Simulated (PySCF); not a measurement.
A homologous series of growing length: n-germane fluoro/fluoro. Gas-phase values, no solvent. One relaxed conformer stands for each flexible species; it need not be the lowest. Strings in code marks are SMILES.

Computed with PBE0-D3(BJ)/def2-TZVP // PBE-D3(BJ)/def2-SVP (PySCF). Excitations are Tamm–Dancoff values on a coarser integration grid. The basis has no diffuse functions, so Rydberg states are missing or too high.

```csv
n,species,brightest of the four lowest singlets (TDA) (eV)
2,`[F][GeH2][GeH2][F]` (F–Ge–Ge–F torsion 177°),7.70
3,"`[F][GeH2][GeH2][GeH2][F]` (F–Ge–Ge–Ge torsion 178°, Ge–Ge–Ge–F torsion 178°)",5.82
4,`[GeH2]([F])[GeH2][GeH2][GeH2][F]`,5.80
5,`[F][GeH2][GeH2][GeH2][GeH2][GeH2][F]`,5.49
6,`[GeH2]([GeH2][GeH2][GeH2][GeH2][GeH2][F])[F]`,5.30
7,`[F][GeH2][GeH2][GeH2][GeH2][GeH2][GeH2][GeH2][F]`,5.15
8,`[F][GeH2][GeH2][GeH2][GeH2][GeH2][GeH2][GeH2][GeH2][F]`,5.00
```

Fit the brightest of the four lowest singlets (TDA) to a + b/n by least squares and give the limit of the infinite chain.

a = 4.12 eV and b = 6.63 eV, with a largest residual of 0.51 eV. The limit a is a rough one, since such series level off at large n.
